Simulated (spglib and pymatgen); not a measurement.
Space group C2/m (No. 12); a = 9.852 Å, b = 3.942 Å, c = 9.424 Å, α = 90.00°, β = 118.89°, γ = 90.00°

```csv
atom,site,symmetry,x,y,z
Sc,4i,m,0.1840,0.5000,0.1058
Sc,4i,m,0.0011,0.5000,0.3291
Co,4i,m,0.2260,0.0000,0.3763
Si,4i,m,0.0113,0.0000,0.8745
Si,4i,m,0.1457,0.0000,0.5692
```

Question: How many optical modes are there at Γ, of which symmetry, and which show in IR and Raman spectra?

Answer: Point group 2/m, 10 atoms in the primitive cell, 30 modes. Γ = 10Ag + 5Bg + 5Au + 10Bu. Acoustic: Au + 2Bu. IR active: 4Au + 8Bu. Raman active: 10Ag + 5Bg. Silent: none. (Labels as in phonopy's character tables, standard setting.)

The structure is the DFT-relaxed one (GGA, GGA+U or r2SCAN) of Materials Project entry mp-9902. By spglib and pymatgen, symprec 0.01 Å.
